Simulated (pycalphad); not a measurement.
Computed with pycalphad from the COST 507 light-alloy database (1999), at 1 atm. The database dates from 1999; later assessments differ in places, in temperatures and in the compounds included. Amounts are mole fractions of atoms. Kinetics are ignored, which matters at the lower temperatures.

Give the equilibrium state of Ti-36.6Ta (at.%) at 227 °C.


```
T = 500.00 K, P = 101325 Pa, N = 1 mol of atoms
G = -18888 J/mol, H = 5699 J/mol, S = 49.17 J/(mol K)  (SER reference)
chemical potentials (J/mol): Ti -16864, Ta -22393
phase             fraction      x(Ti)      x(Ta)
HCP_A3              0.6174     0.9947     0.0053
BCC_A2              0.3826     0.0520     0.9480
```

Give the equilibrium state of Ti-36.6Ta (at.%) at 2027 °C.


```
T = 2300.00 K, P = 101325 Pa, N = 1 mol of atoms
G = -169101 J/mol, H = 81460 J/mol, S = 108.94 J/(mol K)  (SER reference)
chemical potentials (J/mol): Ti -162835, Ta -179954
phase             fraction      x(Ti)      x(Ta)
LIQUID              0.6575     0.6855     0.3145
BCC_A2              0.3425     0.5352     0.4648
```

BCC_A2 is bcc; HCP_A3 is hcp.
